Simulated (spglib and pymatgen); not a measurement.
**Ca$_{2}$ScP$_{3}$Pt$_{7}$: one structure**

A powder of Ca$_{2}$ScP$_{3}$Pt$_{7}$ is tetragonal.

Simulated powder pattern, Mo Kα, λ = 0.71073 Å (kinematic, ideal powder, no thermal factors, no anomalous dispersion; the 18 strongest lines at most, above 1 %, up to 2θ = 45°):

```tsv
2θ (°)	I/Imax (%)
2.96	84
8.89	16
10.13	18
11.86	17
12.47	33
14.50	39
15.39	25
16.72	24
16.77	100
18.54	28
20.12	64
20.59	21
20.84	18
22.86	19
28.61	23
29.13	27
33.28	16
33.34	28
```

Problem. Index the lines and give the lattice centring and cell parameters.

Solution. Centring I, a = 4.068 Å, b = 4.068 Å, c = 27.511 Å, α = 90.00°, β = 90.00°, γ = 90.00°. Lines: 2.96° (002), 8.89° (006), 10.13° (101), 11.86° (008), 12.47° (105), 14.50° (112), 15.39° (114), 16.72° (109), 16.77° (116), 18.54° (118), 20.12° (200), 20.59° (1 1 10), 20.84° (0 0 14), 22.86° (1 1 12), 28.61° (220), 29.13° (2 0 14), 33.28° (1 1 20), 33.34° (316). The structure behind the pattern has space group I-4m2 (No. 119); the lines alone need not fix it.

Structure: Materials Project mp-1227341, relaxed with DFT. Analysis: spglib and pymatgen, 0.01 Å.
